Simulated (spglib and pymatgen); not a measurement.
# Tm6Zn23: a form to analyse

The cell below is in an arbitrary setting: basis, origin, orientation and order of atoms are not standard.

```
CELL_PARAMETERS angstrom
     -6.22344     6.22344     0.00000
      6.22344     0.00000     6.22344
     12.44688    12.44688    12.44688
ATOMIC_POSITIONS crystal
  Tm 0.44077 0.26811 0.97351
  Tm 0.85221 0.26811 0.97351
  Tm 0.44077 0.85667 0.97351
  Tm 0.26365 0.50243 0.56207
  Tm 0.26365 0.09099 0.56207
  Tm 0.85221 0.09099 0.56207
  Zn 0.85221 0.67955 0.93921
  Zn 0.35221 0.67955 0.26779
  Zn 0.35221 0.67955 0.76779
  Zn 0.53789 0.36523 0.59637
  Zn 0.85221 0.16999 0.14518
  Zn 0.34265 0.66043 0.89996
  Zn 0.85221 0.67955 0.39040
  Zn 0.85221 0.17955 0.26779
  Zn 0.34265 0.16999 0.14518
  Zn 0.85221 0.99387 0.93921
  Zn 0.85221 0.18911 0.39040
  Zn 0.35221 0.17955 0.76779
  Zn 0.53789 0.05091 0.25353
  Zn 0.16653 0.99387 0.93921
  Zn 0.35221 0.17955 0.26779
  Zn 0.85221 0.67955 0.59637
  Zn 0.36177 0.18911 0.39040
  Zn 0.85221 0.67955 0.14518
  Zn 0.85221 0.17955 0.76779
  Zn 0.16653 0.30819 0.28205
  Zn 0.85221 0.36523 0.59637
  Zn 0.85221 0.67955 0.26779
  Zn 0.36177 0.69867 0.63562
```

Question: Reduce this cell to its standard setting and name the space group.

Answer: Cubic, point group m-3m, Pearson symbol cF116; the primitive cell holds 29 atoms. Sites, in one of the equivalent choices of origin:

Space group Fm-3m (No. 225); a = 12.4469 Å, b = 12.4469 Å, c = 12.4469 Å, α = 90.00°, β = 90.00°, γ = 90.00°

| atom | site | symmetry | x | y | z |
|---|---|---|---|---|---|
| Tm | 24e | 4m.m | 0.0000 | 0.0000 | 0.2943 |
| Zn | 4a | m-3m | 0.0000 | 0.0000 | 0.0000 |
| Zn | 24d | m.mm | 0.0000 | 0.2500 | 0.2500 |
| Zn | 32f | .3m | 0.1226 | 0.1226 | 0.1226 |
| Zn | 32f | .3m | 0.3286 | 0.3286 | 0.3286 |

The structure is the DFT-relaxed one (GGA, GGA+U or r2SCAN) of Materials Project entry mp-1194452. By spglib and pymatgen, symprec 0.01 Å.
